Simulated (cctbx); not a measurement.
# CaGeS3: precision against data quality

Space group P-1 (no. 2), a = 8.4010 Å, b = 8.7000 Å, c = 11.4230 Å, α = 69.31°, β = 82.91°, γ = 75.85°.

| atom | mult. | x | y | z | Ueq (Å²) |
| --- | --- | --- | --- | --- | --- |
| Ge1 | 2 | 0.0441 | 0.0302 | 0.6868 | 0.0049 |
| Ge2 | 2 | 0.2669 | 0.7704 | 0.9972 | 0.0089 |
| Ge3 | 2 | 0.3902 | 0.6586 | 0.7020 | 0.0072 |
| Ca1 | 2 | 0.9205 | 0.5838 | 0.6629 | 0.0071 |
| Ca2 | 2 | 0.5996 | 0.2670 | 0.6299 | 0.0148 |
| Ca3 | 2 | 0.7543 | 0.7586 | 0.9973 | 0.0075 |
| S1 | 2 | 0.2687 | 0.9380 | 0.5768 | 0.0094 |
| S2 | 2 | 0.9202 | 0.3080 | 0.5760 | 0.0065 |
| S3 | 2 | 0.8304 | 0.8676 | 0.7377 | 0.0061 |
| S4 | 2 | 0.1251 | 0.0467 | 0.8676 | 0.0137 |
| S5 | 2 | 0.5940 | 0.1381 | 0.8842 | 0.0087 |
| S6 | 2 | 0.8920 | 0.4328 | 0.9340 | 0.0103 |
| S7 | 2 | 0.4971 | 0.6889 | 0.8714 | 0.0073 |
| S8 | 2 | 0.6183 | 0.6065 | 0.5708 | 0.0089 |
| S9 | 2 | 0.2503 | 0.4535 | 0.7392 | 0.0088 |

The model is made up (kin elements in a known structure type, no relaxation), so it says nothing on whether the phase exists.

Five simulated data sets (cctbx; Ag Kα, λ = 0.56087 Å; 1.5 % proportional error) differ in resolution or exposure (noise floor 2 counts in the first three, 8 in the last two). Each is refined with the right model, isotropic at 1.1 Å and anisotropic otherwise. How do the figures of merit and the uncertainties move?

```csv
d min (Å),top counts,"⟨I/σ⟩ (unmerged, absences included)",unique,param. (scale apart),Rint,R1,GooF,largest s.u. xyz (fractional),s.u. U of S1 (Å²),largest error (Å)
1.1,5000,11.9,1153,60,0.030,0.0276,1.12,0.00029,0.0006,0.0045
0.84,5000,10.0,2566,135,0.034,0.0272,0.94,0.00016,0.0006,0.0039
0.6,5000,7.3,7078,135,0.044,0.0358,0.94,0.00011,0.0003,0.0018
0.75,300,1.0,3623,135,0.377,0.1407,0.95,0.00167,0.0050,0.0323
0.75,3000,5.5,3623,135,0.070,0.0470,0.95,0.00026,0.0008,0.0047
```

The number of reflections grows roughly as 1/d³: 1153, 2566 and 7078 here. R1 follows the noise rather than the truth: at 300 counts it is 0.1407, at 3000 counts 0.0470, while GooF is 0.95 and 0.95: the weights 1/σ² carry the noise. The s.u. of U (U11 where anisotropic) for S1 goes 0.0006, 0.0006, 0.0003 Å² with resolution and 0.0050, 0.0008 Å² with exposure.

Hardware for the 0.6 Å refinement: 0.43 s on 1 thread of Arm Neoverse V2 (shared host), peak memory 0.1 GiB.

[Logs are printed without paths, hosts, clocks, repeated set-up lines and the standing remarks that a program may print on its own settings, such as how far it seeks lower states.]
